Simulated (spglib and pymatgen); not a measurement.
## Cs$_{3}$CoI$_{5}$ in Pnma

```cif
data_Co4Cs12I20
_chemical_formula_sum 'Cs12 Co4 I20'
_space_group_name_H-M_alt 'Pnma'
_space_group_IT_number 62
_space_group_name_Hall '-P 2ac 2n'
_cell_length_a 10.05499
_cell_length_b 11.70090
_cell_length_c 14.84724
_cell_angle_alpha 90.000
_cell_angle_beta 90.000
_cell_angle_gamma 90.000
loop_
_space_group_symop_operation_xyz
  'x, y, z'
  '-x, -y, -z'
  '-x+1/2, -y, z+1/2'
  'x+1/2, y, -z+1/2'
  'x+1/2, -y+1/2, -z+1/2'
  '-x+1/2, y+1/2, z+1/2'
  '-x, y+1/2, -z'
  'x, -y+1/2, z'
loop_
_atom_site_label
_atom_site_type_symbol
_atom_site_symmetry_multiplicity
_atom_site_Wyckoff_symbol
_atom_site_fract_x
_atom_site_fract_y
_atom_site_fract_z
_atom_site_occupancy
Cs1 Cs 4 c 0.08774 0.75000 0.45400 1
Cs2 Cs 8 d 0.08238 0.51491 0.17249 1
Co1 Co 4 c 0.31322 0.25000 0.39360 1
I1 I 4 c 0.02971 0.25000 0.01178 1
I2 I 8 d 0.19064 0.06273 0.43467 1
I3 I 4 c 0.16676 0.25000 0.73750 1
I4 I 4 c 0.36132 0.25000 0.22239 1
```

Q: How many optical modes are there at Γ, of which symmetry, and which show in IR and Raman spectra?

A: Point group mmm, 36 atoms in the primitive cell, 108 modes. Γ = 16Ag + 11B1g + 16B2g + 11B3g + 11Au + 16B1u + 11B2u + 16B3u. Acoustic: B1u + B2u + B3u. IR active: 15B1u + 10B2u + 15B3u. Raman active: 16Ag + 11B1g + 16B2g + 11B3g. Silent: 11Au. (Labels as in phonopy's character tables, standard setting.)

The structure is the DFT-relaxed one (GGA, GGA+U or r2SCAN) of Materials Project entry mp-569323. (spglib and pymatgen; tolerance 0.01 Å.)
